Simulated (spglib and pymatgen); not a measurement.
Y3PbC in Pm-3m

```cif
data_CPbY3
_chemical_formula_sum 'Y3 Pb1 C1'
_space_group_name_H-M_alt 'Pm-3m'
_space_group_IT_number 221
_space_group_name_Hall '-P 4 2 3'
_cell_length_a 4.90953
_cell_length_b 4.90953
_cell_length_c 4.90953
_cell_angle_alpha 90.000
_cell_angle_beta 90.000
_cell_angle_gamma 90.000
loop_
_atom_site_label
_atom_site_type_symbol
_atom_site_symmetry_multiplicity
_atom_site_Wyckoff_symbol
_atom_site_fract_x
_atom_site_fract_y
_atom_site_fract_z
_atom_site_occupancy
Y1 Y 3 c 0.00000 0.50000 0.50000 1
Pb1 Pb 1 a 0.00000 0.00000 0.00000 1
C1 C 1 b 0.50000 0.50000 0.50000 1
```

What layers does a cut along (110) meet, and what is the surface unit cell?

Surface mesh 4.910 Å × 6.943 Å, angle 90.0°, area 34.09 Å². The stacking repeats (up to a lateral shift) every 3.472 Å. Layers (atoms within 0.1 Å grouped), per mesh:

| layer | height (Å) | atoms | gap to next (Å) |
|---|---|---|---|
| 1 | 0.00 | Y2 | 1.74 |
| 2 | 1.74 | Pb C Y | 1.74 |

The structure is the DFT-relaxed one (GGA, GGA+U or r2SCAN) of Materials Project entry mp-21017. Worked out with spglib and pymatgen to 0.01 Å.
